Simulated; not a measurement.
Input and output of a self-consistent single point for a (101) slab of PbS (cut from a parent of space group no. 225; 16 atoms in the cell) (unnamed code)

Method of the run: PBE, PAW files (plane waves; the unnamed code).

Input as run:

Input for the unnamed code:
```yaml
crystal:
  lattice:
    - [5.94000000, 0.00000000, 0.00000000]
    - [0.00000000, 8.40042900, 0.00000000]
    - [0.00000000, 0.00000000, 16.30030000]
  atoms:
    - { symbol: Pb, position: [-0.00392300, 0.61908100, 0.43482100] }
    - { symbol: Pb, position: [0.49309200, 0.38149600, 0.30602000] }
    - { symbol: Pb, position: [-0.00414600, 0.11804400, 0.43381100] }
    - { symbol: Pb, position: [0.50215100, 0.87496700, 0.30921700] }
    - { symbol: Pb, position: [0.00868400, 0.12527500, 0.69440200] }
    - { symbol: Pb, position: [0.48535900, 0.87840700, 0.56723900] }
    - { symbol: Pb, position: [0.00290100, 0.62335300, 0.69287000] }
    - { symbol: Pb, position: [0.50464300, 0.37138800, 0.56584400] }
    - { symbol: S, position: [-0.00396600, 0.87193500, 0.30485200] }
    - { symbol: S, position: [0.51061100, 0.11896100, 0.43300900] }
    - { symbol: S, position: [-0.00534900, 0.38524900, 0.30599500] }
    - { symbol: S, position: [0.49739900, 0.63020000, 0.43385900] }
    - { symbol: S, position: [0.01125800, 0.37819400, 0.56571000] }
    - { symbol: S, position: [0.49435700, 0.62564000, 0.69195000] }
    - { symbol: S, position: [0.00078500, 0.86865900, 0.56455500] }
    - { symbol: S, position: [0.50614300, 0.12915100, 0.69584700] }
kpoints:
  mp_grid: { grid: [3, 2, 1] }
hamiltonian:
  xc: pbe
  pseudopotentials: { paw: { folder: ./paw }, kind: paw }
scf:
  occupations: { method: cold, width: 0.272 }
output:
  forces: true
  eigenvalues: true
  stress: true
```

Log, with long lists cut:

```
WARN basis.ecutwfc = 420 eV, the default
WARN dft: RAYON_NUM_THREADS=1 ignored (pool sized by the plan → 1); use --threads N
Pseudopotentials: kind: paw
Pseudopotential: Pb, paw, valence charge 14
Pseudopotential: S, paw, valence charge 6
Crystal: 16 atoms, lattice volume = 813.361 Å³
Basis set: ecut = 420 eV, 15833 PW (Γ), exchange–correlation on 80×120×240 points (8 copies of the dense FFT grid, shifted against one another)
Bands: 96, of which v1, the nominal top of the filled ones, is band 80 counted from 1 (79 counted from 0)
Symmetry: 1 space group operations
Space group: P1 (ITA 1), of the structure as read, at distance tolerance 9.3e-5 Å
k-points: 4 of 6 (time reversal used)
Initial density: superposition of atomic densities (neutral atoms: chi_scale 0, normalization atom)
Initial wavefunctions: pseudopotential atomic-orbital guess
Eigensolver: davidson
Functional: x = pbe(κ = 0.804, μ = 0.2195149727645171), c = pbe(β = 0.06672455060314922)
SCF iter   1: F=—  HF=-102499.356432 eV  |F-HF|=—  |Δ(HF+E_count)|=         —  Δρ=3.04e-2  dr2=2.16e1  ethr=3.10e-3  ⟨swp⟩=6.8  Hψ=1523  notcnv=0
all-band conjugate gradients solve this SCF's bands
preconditioner: auto → Resta (q_TF=auto, 2.081 Å⁻¹)
SCF iter   2: F=—  HF=-102493.421497 eV  |F-HF|=—  |Δ(HF+E_count)|=    5.93e0  S|Δr|=   3.50e-2  Δρ=1.04e-2  dr2=7.93e-1  ethr=3.10e-3  ⟨swp⟩=3.0  Hψ=686  notcnv=0  defer=31
SCF iter   3: F=—  HF=-102493.345718 eV  |F-HF|=—  |Δ(HF+E_count)|=   7.72e-2  S|Δr|=   7.36e-3  Δρ=5.42e-3  dr2=2.60e-1  ethr=4.96e-4  ⟨swp⟩=1.5  Hψ=452  notcnv=0  defer=27
SCF iter   4: F=—  HF=-102493.391030 eV  |F-HF|=—  |Δ(HF+E_count)|=   5.60e-2  S|Δr|=   4.87e-2  Δρ=2.83e-3  dr2=4.34e-1  ethr=1.62e-4  ⟨swp⟩=3.0  Hψ=709  notcnv=0  defer=27
SCF iter   5: F=—  HF=-102493.341685 eV  |F-HF|=—  |Δ(HF+E_count)|=   5.70e-2  S|Δr|=   3.61e-2  Δρ=6.09e-4  dr2=7.83e-3  ethr=1.62e-4  ⟨swp⟩=1.5  Hψ=464  notcnv=0  defer=27
SCF iter   6: F=—  HF=-102493.342032 eV  |F-HF|=—  |Δ(HF+E_count)|=   5.88e-4  S|Δr|=   1.06e-3  Δρ=3.35e-4  dr2=2.46e-3  ethr=4.89e-6  ⟨swp⟩=2.0  Hψ=457  notcnv=0  defer=27
SCF iter   7: F=—  HF=-102493.343017 eV  |F-HF|=—  |Δ(HF+E_count)|=   3.65e-4  S|Δr|=   2.82e-3  Δρ=1.23e-4  dr2=2.13e-4  ethr=1.54e-6  ⟨swp⟩=2.0  Hψ=438  notcnv=0  defer=27
SCF iter   8: F=—  HF=-102493.343092 eV  |F-HF|=—  |Δ(HF+E_count)|=   1.23e-4  S|Δr|=   1.67e-4  Δρ=4.49e-5  dr2=3.16e-5  ethr=1.33e-7  ⟨swp⟩=2.0  Hψ=485  notcnv=0  defer=27
SCF iter   9: F=—  HF=-102493.342951 eV  |F-HF|=—  |Δ(HF+E_count)|=   1.22e-4  S|Δr|=   5.80e-5  Δρ=2.02e-5  dr2=9.15e-6  ethr=1.98e-8  ⟨swp⟩=2.0  Hψ=576  notcnv=0  defer=27
SCF iter  10: F=—  HF=-102493.342967 eV  |F-HF|=—  |Δ(HF+E_count)|=   8.58e-7  S|Δr|=   6.75e-5  Δρ=5.99e-6  dr2=3.40e-7  ethr=5.72e-9  ⟨swp⟩=2.0  Hψ=507  notcnv=0  defer=27
SCF iter  11: F=-102493.342969 eV  HF=-102493.342969 eV  |F-HF|=3.50e-8  |Δ(HF+E_count)|=   4.29e-7  S|Δr|=   8.03e-6  Δρ=2.62e-6  dr2=6.74e-8  ethr=6.25e-11  ⟨swp⟩=16.0  Hψ=2249  notcnv=0
Mixer restart at iter 11: flushing history
SCF iter  12: F=—  HF=-102493.351739 eV  |F-HF|=—  |Δ(HF+E_count)|=         —  Δρ=9.20e-6  dr2=5.57e-6  ethr=4.21e-11  ⟨swp⟩=2.2  Hψ=521  notcnv=0
SCF iter  13: F=—  HF=-102493.351735 eV  |F-HF|=—  |Δ(HF+E_count)|=   3.93e-6  S|Δr|=   2.18e-9  Δρ=8.26e-6  dr2=3.00e-6  ethr=4.21e-11  ⟨swp⟩=4.0  Hψ=1048  notcnv=0
SCF iter  14: F=—  HF=-102493.351737 eV  |F-HF|=—  |Δ(HF+E_count)|=   1.14e-6  S|Δr|=  4.32e-10  Δρ=4.58e-6  dr2=1.37e-6  ethr=4.21e-11  ⟨swp⟩=4.0  Hψ=1030  notcnv=0
SCF iter  15: F=—  HF=-102493.351737 eV  |F-HF|=—  |Δ(HF+E_count)|=   2.40e-7  S|Δr|=   2.20e-9  Δρ=2.65e-6  dr2=2.71e-7  ethr=4.21e-11  ⟨swp⟩=3.2  Hψ=648  notcnv=0
SCF iter  16: F=-102493.351737 eV  HF=-102493.351737 eV  |F-HF|=9.82e-9  |Δ(HF+E_count)|=   3.36e-8  S|Δr|=   1.08e-9  Δρ=1.08e-6  dr2=2.77e-8  ethr=4.21e-11  ⟨swp⟩=7.5  Hψ=1387  notcnv=0
SCF 1 converged in 16 iterations: F = -102493.351737 eV  dr2 = 2.77e-8
SCF converged after 16 iterations
Stability not checked (fill_not_monotonic)
Free energy (F): -102493.351737 eV
F+E_penalty+E_count: -102493.351737 eV  (lagrangian_ev)
Harris-Foulkes:  -102493.351737 eV  (|F-HF|=9.82e-9)
Internal energy: -102493.351737 eV  (E = F + TS)
E sigma→0 (E₀):  -102493.351737 eV
Fermi energy:    2.458260 eV
Smearing:        width narrowed from 0.2720 eV (input) to 0.1560 eV after iteration 11, whose occupations did not sum to the number of electrons (Fermi level …
Step filling:    the computed levels leave a gap of 1.2573 eV = 8.1 smearing widths
--- Per-component energies (eV) ---
  E_band       = -1415.893611
  E_kinetic    = 3160.234791
  E_local      = -40325.133055  (includes V_loc(G=0)·N_el)
  E_nonlocal   = 2716.593868
  E_hartree    = 18497.303526
  E_xc         = -2353.852900
  E_vxc        = -1757.738030  (∫ρ·V_xc dr)
  E_paw        = -87995.463998  (= ΣΔE_a)
  E_vpaw       = -2204.476759  (= ΣTr[D̂ρ^β])
  E_aug_tail   = -0.000055  (compensation charges beyond the density's cutoff)
  E_ewald      = 3806.966087
  E_smearing   = 0.000000  (= −TS)
  E_closure    = 0.000000  (closes the sum)
  E_count      = -0.000000  (occupations off the electron count; not in F)
  Σ components = -102493.351737   (vs F -102493.351737, Δ=0.00e0)
--- Forces (eV/Å), atoms counted from 1 ---
  atom   1  Pb     0.00786726     0.13170136    -1.10181769
  atom   2  Pb    -0.00003442    -0.04556911     0.69208142
  atom   3  Pb     0.10598181     0.00672730    -1.07439689
  atom   4  Pb     0.04041891    -0.02565118     0.43289132
  atom   5  Pb    -0.01469977    -0.00922097    -0.73101809
  atom   6  Pb     0.24814904    -0.14086961     0.97370164
  atom   7  Pb     0.05369455     0.00609616    -0.65179880
  atom   8  Pb     0.01797317     0.12291025     0.97633827
  atom   9  S     -0.00738078     0.11542543     0.63073021
  atom  10  S     -0.20403081     0.22860239    -0.88681226
  atom  11  S      0.06510078    -0.20945135     0.47226263
  atom  12  S     -0.01830948    -0.16517689    -0.83558665
  atom  13  S     -0.11174895    -0.21373254     1.01630552
  atom  14  S     -0.01184342    -0.04132745    -0.46178864
  atom  15  S     -0.10685013     0.26444001     1.06897028
  atom  16  S     -0.06428817    -0.02490330    -0.52007758
  max |Σ_I F_I| component: 1.53e-5 eV/Å
--- Stress (GPa, compression-positive) ---
       -1.104467       0.003544      -0.048977
        0.003544      -0.701427       0.021365
       -0.048977       0.021365      -1.179572
  P = ⅓ Tr σ = -0.9952 GPa (-9.952 kbar)
  The stress holds the Pulay correction. Without it, at fixed plane waves, as pw.x and ABINIT print it: P = -1.0073 GPa
--- Band table (eV) ---
  k-point 0: bands = ["-15.1172", "-15.1039", "-15.0806", "-15.0649", "-15.0145", "-15.0027", "-14.9955", "-14.9880", "-14.9825", "-14.9566", "-14.9530", "-14.9453", "-14.8957", "-14.8934", "-14.8896", "-14.8808", "-14.8554", "-14.7666", "-14.7609", [...]
  k-point 1: bands = ["-15.1142", "-15.1004", "-15.0789", "-15.0630", "-15.0206", "-14.9955", "-14.9942", "-14.9901", "-14.9879", "-14.9564", "-14.9526", "-14.9452", "-14.8963", "-14.8939", "-14.8907", "-14.8808", "-14.8581", "-14.7669", "-14.7611", [...]
  k-point 2: bands = ["-15.1163", "-15.1038", "-15.0798", "-15.0649", "-15.0139", "-14.9981", "-14.9956", "-14.9883", "-14.9757", "-14.9566", "-14.9456", "-14.9420", "-14.8952", "-14.8885", "-14.8831", "-14.8800", "-14.8552", "-14.7614", "-14.7536", [...]
  k-point 3: bands = ["-15.1135", "-15.1004", "-15.0782", "-15.0630", "-15.0188", "-14.9956", "-14.9941", "-14.9882", "-14.9797", "-14.9564", "-14.9455", "-14.9414", "-14.8956", "-14.8892", "-14.8838", "-14.8803", "-14.8581", "-14.7617", "-14.7541", [...]
```

The run converged in 16 iterations.

The starting cell has typed, rounded lattice constants, without a prior relaxation at this level. The slab is cut from that crystal, and its faces are unrelaxed. Its atoms were displaced at random. Spin-orbit coupling is off. Spin polarisation is off, though cut faces can carry moments; a gap of a slab can lie between surface states. Forces in this geometry exceed 1 eV/Å. Another mesh or the band path of this cell gives a smaller gap, so this value is not converged in the mesh.
